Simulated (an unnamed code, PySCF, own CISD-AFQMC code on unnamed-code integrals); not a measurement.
Members of the series nitrenes, diatomics and small unsaturated species; each row names its spin state. Gas-phase values, no solvent. One relaxed conformer stands for each flexible species; it need not be the lowest. Strings in code marks are SMILES.

Quantity: adiabatic spin-state energy, in kcal/mol. HF references are unrestricted for open shells and restricted for singlets. The restricted reference of `[AlH]`, `[B]Cl` and `[SiH+]` is unstable towards unrestricted orbitals. AFQMC values (own CISD-AFQMC code on the unnamed code integrals) carry a statistical error of up to ±0.22 kcal/mol (one standard error) and the bias of the phaseless constraint.

Level 1: composite: frozen-core CCSD(T) with HF/cc-pV5Z and the correlation energy extrapolated as X^-3 from cc-pVQZ and cc-pV5Z, plus CCSDT(Q) minus CCSD(T) in cc-pVTZ // B3LYP-D3(BJ)/def2-TZVP (unnamed code)
Level 2: composite: frozen-core CCSD(T) with HF/cc-pV5Z and the correlation energy extrapolated as X^-3 from cc-pVQZ and cc-pV5Z, plus phaseless AFQMC minus CCSD(T) in cc-pVTZ // B3LYP-D3(BJ)/def2-TZVP (unnamed code)
Level 3: frozen-core CCSD(T)/cc-pV5Z // B3LYP-D3(BJ)/def2-TZVP (unnamed code)
Level 4: PBE-D3(BJ)/def2-TZVP // B3LYP-D3(BJ)/def2-TZVP (PySCF)

```json
[
 {"species": "`[AlH]`: multiplicity 3 minus multiplicity 1", "level 1": "43.3", "level 2": "43.4", "level 3": "43.3", "level 4": "39.2"},
 {"species": "`[B]F`: multiplicity 3 minus multiplicity 1", "level 1": "83.5", "level 2": "83.1", "level 3": "83.4", "level 4": "74.6"},
 {"species": "`[GaH]`: multiplicity 3 minus multiplicity 1", "level 1": "47.8", "level 2": "47.9", "level 3": "47.7", "level 4": "47.5"},
 {"species": "`[B]Cl`: multiplicity 3 minus multiplicity 1", "level 1": "58.0", "level 2": "58.0", "level 3": "57.9", "level 4": "50.6"},
 {"species": "`[Al][Cl]`: multiplicity 3 minus multiplicity 1", "level 1": "68.3", "level 2": "68.5", "level 3": "68.3", "level 4": "66.0"},
 {"species": "`[SiH+]`: multiplicity 3 minus multiplicity 1", "level 1": "52.2", "level 2": "52.1", "level 3": "52.2", "level 4": "46.2"}
]
```
